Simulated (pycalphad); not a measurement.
Source of the numbers: pycalphad with the COST 507 light-alloy database (1999); pressure 1 atm. The data set is of 1999 and partly superseded. The system is extrapolated from its subsystems; higher-order compounds may be missing. Phase fractions are per mole of atoms. Kinetics are ignored, which matters at the lower temperatures.

Q: Give the equilibrium state of Ti-2.006Fe-2.589Mn (wt.%) at 750 K.

A: HCP_A3, fraction 0.935, with 0.02 Fe, 0.18 Mn wt.%; LAVES_C14, fraction 0.065, with 28.1 Fe, 34.2 Mn wt.%.

Q: Give the equilibrium state of Ti-2.006Fe-2.589Mn (wt.%) at 850 K.

A: HCP_A3, fraction 0.723, with 0.04 Fe, 0.28 Mn wt.%; BCC_A2, fraction 0.277, with 7.0 Fe, 8.5 Mn wt.%.

Database names, with the compositions (at.%) that they take in these runs: LAVES_C14: Ti 35-41 Mn 33-40 Fe 25-27. BCC_A2 is bcc; HCP_A3 is hcp.
